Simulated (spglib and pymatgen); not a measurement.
Simulated powder pattern, Cu Kα, λ = 1.54184 Å (kinematic, ideal powder, no thermal factors, no anomalous dispersion; the 14 strongest lines at most, above 1 %, up to 2θ = 90°):

| 2θ (°) | I/Imax (%) |
|---|---|
| 10.88 | 84 |
| 15.14 | 53 |
| 16.43 | 42 |
| 25.41 | 69 |
| 25.94 | 65 |
| 29.34 | 100 |
| 29.41 | 100 |
| 30.45 | 94 |
| 42.02 | 69 |
| 42.12 | 36 |
| 42.84 | 68 |
| 43.45 | 35 |
| 52.20 | 37 |
| 53.34 | 32 |

### Question
To which candidate does the pattern belong?
A. HfO2, P4₂/nmc, origin choice 1 (No. 137), a = b = 3.5580 Å, c = 5.1719 Å, α = β = γ = 90.00°
B. HfI4, C2/c (No. 15), a = 12.1837 Å, b = 12.1484 Å, c = 13.0725 Å, α = γ = 90.00°, β = 116.06°
C. Hf3N4, I-43d (No. 220), a = b = c = 6.7151 Å, α = β = γ = 90.00°
D. CrI3, P3₁12 (No. 151), a = b = 6.9685 Å, c = 20.7559 Å, α = β = 90.00°, γ = 120.00°

### Answer
B, HfI4, C2/c (No. 15), a = 12.1837 Å, b = 12.1484 Å, c = 13.0725 Å, α = γ = 90.00°, β = 116.06°

Other candidates: Hf3N4, DFT-relaxed, Materials Project mp-11660; CrI3, DFT-relaxed, Materials Project mp-1213805; HfO2, DFT-relaxed, Materials Project mp-1018721.

Structure: Materials Project mp-569059, relaxed with DFT. By spglib and pymatgen, symprec 0.01 Å.
